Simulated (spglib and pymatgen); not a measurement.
```cif
data_H12Na4O20S4
_chemical_formula_sum 'Na4 H12 S4 O20'
_space_group_name_H-M_alt 'Cc'
_space_group_IT_number 9
_space_group_name_Hall 'C -2yc'
_cell_length_a 7.92237
_cell_length_b 7.94828
_cell_length_c 8.02823
_cell_angle_alpha 90.000
_cell_angle_beta 117.370
_cell_angle_gamma 90.000
loop_
_atom_site_label
_atom_site_type_symbol
_atom_site_symmetry_multiplicity
_atom_site_Wyckoff_symbol
_atom_site_fract_x
_atom_site_fract_y
_atom_site_fract_z
_atom_site_occupancy
Na1 Na 4 a 0.01710 0.46340 0.49320 1
H1 H 4 a 0.17700 0.30260 0.27630 1
H2 H 4 a 0.46390 0.74680 0.18090 1
H3 H 4 a 0.13130 0.04030 0.50080 1
S1 S 4 a 0.49980 0.38320 0.24930 1
O1 O 4 a 0.36060 0.51690 0.15810 1
O2 O 4 a 0.08870 0.17760 0.63390 1
O3 O 4 a 0.17610 0.03310 0.92520 1
O4 O 4 a 0.42870 0.24570 0.32080 1
O5 O 4 a 0.04640 0.34510 0.23450 1
```

Task: Do the factor-group analysis of the Γ-point phonons.

Result: Point group m, 20 atoms in the primitive cell, 60 modes. Γ = 30A' + 30A''. Acoustic: 2A' + A''. IR active: 28A' + 29A''. Raman active: 28A' + 29A''. Silent: none. (Labels as in phonopy's character tables, standard setting.)

Task: Which tensor components does the point group allow?

Result: Point group: m
Centre of inversion: no
Chiral (Sohncke) group: no
Spontaneous polarisation: allowed, components x, z
Dielectric tensor: 4 independent; non-zero ε11, ε22, ε33, ε13
Piezoelectric tensor: 10 independent; non-zero d11, d12, d13, d15, d24, d26, d31, d32, d33, d35
Elastic tensor: 13 independent; non-zero C11, C12, C13, C15, C22, C23, C25, C33, C35, C44, C46, C55, C66

(Cartesian frame: b along y, a along x; Voigt indices.)

The structure is the DFT-relaxed one (GGA, GGA+U or r2SCAN) of Materials Project entry mp-696347. (spglib and pymatgen; tolerance 0.01 Å.)
